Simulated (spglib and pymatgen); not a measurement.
## ErMnAl: a form to analyse

Space group Imma (No. 74); a = 5.445 Å, b = 5.494 Å, c = 7.565 Å, α = β = γ = 90.00°

```json
[
 {"atom": "Er", "site": "4e", "symmetry": "mm2", "x": "0.0000", "y": "0.7500", "z": "0.1197"},
 {"atom": "Mn", "site": "4c", "symmetry": ".2/m.", "x": "0.2500", "y": "0.2500", "z": "0.2500"},
 {"atom": "Al", "site": "4b", "symmetry": "2/m..", "x": "0.0000", "y": "0.0000", "z": "0.5000"}
]
```

Task: Compute the powder pattern for neutron radiation (λ = 1.5401 Å).

Result: Simulated powder pattern, neutron, λ = 1.5401 Å (kinematic, ideal powder, no thermal factors, coherent scattering alone; the 30 strongest lines at most, above 1 %, up to 2θ = 90°):

```csv
2θ (°),d (Å),I/Imax (%),hkl
19.95,4.446,100,(011)
23.49,3.782,26,(002)
32.86,2.723,53,(200)
33.09,2.704,56,(112)
38.54,2.333,59,(121)
39.33,2.288,24,(103)
46.93,1.934,16,(220)
48.05,1.891,7.6,(004)
51.27,1.780,18,(031)
52.10,1.753,40,(213)
53.13,1.722,18,(222)
58.43,1.578,21,(132)
58.81,1.568,21,(312)
59.25,1.558,38,(024)
62.47,1.485,26,(321)
63.03,1.473,11,(303)
63.77,1.458,15,(105)
69.43,1.352,15,(224)
72.54,1.302,21,(411)
72.55,1.302,24,(233)
73.23,1.291,7.5,(042)
73.58,1.286,17,(215)
73.91,1.281,7.4,(402)
77.79,1.226,26,(240)
78.25,1.220,14,(332)
79.94,1.199,13,(116)
81.67,1.178,16,(143)
82.99,1.162,11,(305)
87.72,1.111,6.7,(044)
88.37,1.105,6.6,(404)
```

Structure: Materials Project mp-1225461, relaxed with DFT. Analysis: spglib and pymatgen, 0.01 Å.
